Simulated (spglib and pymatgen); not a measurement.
Space group P6₃/mmc (No. 194); a = 7.5060 Å, b = 7.5060 Å, c = 5.8754 Å, α = 90.00°, β = 90.00°, γ = 120.00°

```tsv
atom	site	symmetry	x	y	z
Pm	2d	-6m2	0.6667	0.3333	0.2500
Nd	6h	mm2	0.1667	0.3334	0.2500
```

Task: How many optical modes are there at Γ, of which symmetry, and which show in IR and Raman spectra?

Result: Point group 6/mmm, 8 atoms in the primitive cell, 24 modes. Γ = A1g + A2g + 2B1g + E1g + 3E2g + 2A2u + B1u + B2u + 3E1u + E2u. Acoustic: A2u + E1u. IR active: A2u + 2E1u. Raman active: A1g + E1g + 3E2g. Silent: A2g + 2B1g + B1u + B2u + E2u. (Labels as in phonopy's character tables, standard setting.)

The structure is the DFT-relaxed one (GGA, GGA+U or r2SCAN) of Materials Project entry mp-1186246. By spglib and pymatgen, symprec 0.01 Å.
